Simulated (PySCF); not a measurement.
Gas-phase reaction: Ge(OH)₄ + Ge₃H₈ + 4 HCl = 4 GeH₃Cl + 4 OH

Computed with PySCF and rigid-rotor harmonic-oscillator thermochemistry at 1 bar. † marks an energy on the PBE0/def2-TZVP geometry and frequencies; other levels use their own. MP2 freezes the core. Open shells (unrestricted): OH (multiplicity 2, electronic degeneracy 4); the rest are closed-shell singlets. Spin-orbit splitting is ignored; it lowers the true energy and changes the entropy of OH. B3LYP is the form with VWN-RPA correlation. Ge: all electrons, no relativistic terms. Ge(OH)₄: computed as isolated molecules; such fragments, hydroxides, amides, oligomers or adducts are transient or little studied in the gas. MP2 isn't extrapolated to the basis-set limit; its ΔH°(298 K) is 1076.7 kJ in def2-SVP and 1145.8 kJ in def2-TZVPP. The harmonic model lacks anharmonicity and excited electronic states, which grow with temperature; levels with a mode under 35 cm⁻¹ are left out. Internal rotation in Ge(OH)₄, Ge₃H₈ is treated as a harmonic vibration of one conformer, which makes the entropy rough.

| level | ΔE electronic, kJ | ΔH°(298 K), kJ | ΔS°(298 K), J/K | ΔG°(1400 K), kJ |
|---|---|---|---|---|
| B3LYP/def2-TZVP† | 1006 | 972 | 305 | 574 |
| MP2/def2-SVP† | 1110 | 1077 | 305 | 679 |
| PBE/def2-TZVP† | 1092 | 1059 | 305 | 660 |
| PBE0/def2-QZVP† | 1042 | 1008 | 305 | 610 |
| PBE0/def2-SVP† | 1031 | 997 | 305 | 599 |
| PBE0/def2-TZVP | 1031 | 998 | 305 | 599 |
| LDA/def2-TZVP† | 1349 | 1315 | 305 | 917 |
| ωB97X-V/def2-TZVP† | 1048 | 1014 | 305 | 616 |
ΔH° is lowest at B3LYP/def2-TZVP† and highest at LDA/def2-TZVP†. No reference value is set beside these.
